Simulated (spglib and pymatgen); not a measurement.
**ReOs in P-6m2**

Space group P-6m2 (No. 187); a = b = 2.757 Å, c = 4.382 Å, α = β = 90.00°, γ = 120.00°

| atom | site | symmetry | x | y | z |
|---|---|---|---|---|---|
| Re | 1f | -6m2 | 0.6667 | 0.3333 | 0.5000 |
| Os | 1a | -6m2 | 0.0000 | 0.0000 | 0.0000 |

Task: How many optical modes are there at Γ, of which symmetry, and which show in IR and Raman spectra?

Result: Point group -6m2, 2 atoms in the primitive cell, 6 modes. Γ = 2E' + 2A2''. Acoustic: E' + A2''. IR active: E' + A2''. Raman active: E'. Silent: none. (Labels as in phonopy's character tables, standard setting.)

The structure is the DFT-relaxed one (GGA, GGA+U or r2SCAN) of Materials Project entry mp-1219509. (spglib and pymatgen; tolerance 0.01 Å.)
